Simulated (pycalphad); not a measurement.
Source of the numbers: pycalphad with the COST 507 light-alloy database (1999); pressure 1 atm. No gas phase is included, though pure Ti would boil below 3850 K. The database dates from 1999; later assessments differ in places, in temperatures and in the compounds included. Kinetics are ignored, which matters at the lower temperatures.

Problem. How does the equilibrium phase assembly of W-1.59Ti (at.%) change on cooling from 3850 K to 550 K?

Solution. 
```
T (K)      phases above     phases below
------  ---------------  ---------------
3670.2           LIQUID  BCC_A2 + LIQUID
3604.2  BCC_A2 + LIQUID           BCC_A2
```
Changes were sought between steps of 75 K, so a narrower field can be missed.

BCC_A2 is bcc.
